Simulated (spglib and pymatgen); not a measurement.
**Dy3Ga2 structure problem**

Space group I4/mcm (No. 140); a = b = 11.581 Å, c = 14.797 Å, α = β = γ = 90.00°

```tsv
atom	site	symmetry	x	y	z
Dy	8g	2.mm	0.0000	0.5000	0.1468
Dy	8h	m.2m	0.3320	0.1680	0.0000
Dy	32m	1	0.0676	0.2023	0.1359
Ga	4a	422	0.0000	0.0000	0.2500
Ga	4c	4/m..	0.0000	0.0000	0.0000
Ga	8h	m.2m	0.1174	0.3826	0.0000
Ga	16l	..m	0.3219	0.1781	0.2010
```

Primitive lattice vectors (Å):
```
-5.7905   5.7905   7.3986
 5.7905  -5.7905   7.3986
 5.7905   5.7905  -7.3986
```

Question: Compute the reciprocal basis b1, b2, b3 (a_i·b_j = 2π δ_ij).

Answer: rows in 1/Å:
```
0.0000  0.5425  0.4246
0.5425  0.0000  0.4246
0.5425  0.5425  0.0000
```

Zone volume 0.2500 Å⁻³.

Question: Reduce the Γ-centred 4×4×4 Monkhorst–Pack mesh by symmetry and time reversal: how many points are left?

Answer: 13 of 64.

Question: Give a standard band path and its points in this reciprocal basis.

Answer: Several could match; the one computed here: the path of Hinuma et al. (seekpath, lattice type tI2): Γ–X, X–P, P–N, N–Γ, Γ–M, M–S, S_0–Γ, X–R, G–M.

```csv
point,k1,k2,k3
Γ,0.0000,0.0000,0.0000
X,0.0000,0.0000,0.5000
P,0.2500,0.2500,0.2500
N,0.0000,0.5000,0.0000
M,0.5000,0.5000,-0.5000
S,0.4031,0.5969,-0.4031
S_0,-0.4031,0.4031,0.4031
R,-0.3063,0.3063,0.5000
G,0.5000,0.5000,-0.3063
```

Coordinates from mp-1205197 of the Materials Project (computed, not measured). (spglib and pymatgen; tolerance 0.01 Å.)
